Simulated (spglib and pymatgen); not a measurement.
An unreduced description of a crystal follows.

```
NaCrF6
1.0
   -9.33492    -5.80408     7.56544
    9.33492     5.80408     0.00000
    0.00000     5.80408     7.56544
Cr F Na
4 24 4
Cartesian
 -8.58001  -1.95841  11.81215
  0.36173   0.94363   8.02943
  5.42237   3.84567   2.21236
  5.02919   6.74771   5.99508
 -0.79272  -0.32462   7.59525
  3.87474   5.47946   6.42926
  4.21453   8.40019   9.27130
 -7.42556  -0.69016  11.37797
  1.90936   2.57742   3.81253
 -4.91773   0.94363  11.90422
 -2.75810   2.57742  10.21198
  1.36691   3.84567   5.90301
 -5.12039  -0.70885   9.27130
  4.71367   3.84567   3.78257
 -0.45293   5.09523  12.31865
  1.07044   0.94363   6.45922
  6.57682   5.11392   2.64654
  0.04621   3.84567  10.24194
 -3.59702   0.94363   7.56529
 -3.09789  -0.30593   5.48858
 -0.45293   2.59611   4.75321
 -7.76535  -3.61089   8.53593
  6.23703   7.99727   5.48858
 -5.46018   2.21188  13.99470
 -0.25027   0.94363   2.12029
  6.03437   3.84567   0.55606
  1.56957   5.49815   8.53593
 -0.79272   2.21188   7.59525
  2.87768   3.84567   7.65456
  2.90643   6.74771  10.15267
  7.57389   6.74771   3.87184
 -1.78978   3.84567  13.93539
```

Q: Determine the space group and list the independent atoms.

A: Orthorhombic, point group mmm, Pearson symbol oP32; the primitive cell holds 32 atoms. Sites, in one of the equivalent choices of origin:

Space group Pnma (No. 62); a = 9.3349 Å, b = 5.8041 Å, c = 7.5654 Å, α = β = γ = 90.00°

```json
[
 {"atom": "Na", "site": "4c", "symmetry": ".m.", "x": "0.0015", "y": "0.2500", "z": "0.3349"},
 {"atom": "Cr", "site": "4c", "symmetry": ".m.", "x": "0.2289", "y": "0.2500", "z": "0.8844"},
 {"atom": "F", "site": "8d", "symmetry": "1", "x": "0.1417", "y": "0.5347", "z": "0.4514"},
 {"atom": "F", "site": "4c", "symmetry": ".m.", "x": "0.1951", "y": "0.7500", "z": "0.1769"},
 {"atom": "F", "site": "8d", "symmetry": "1", "x": "0.1053", "y": "0.0315", "z": "0.8271"},
 {"atom": "F", "site": "4c", "symmetry": ".m.", "x": "0.1634", "y": "0.2500", "z": "0.1034"}
]
```

Structure: Materials Project mp-646192, relaxed with DFT. By spglib and pymatgen, symprec 0.01 Å.
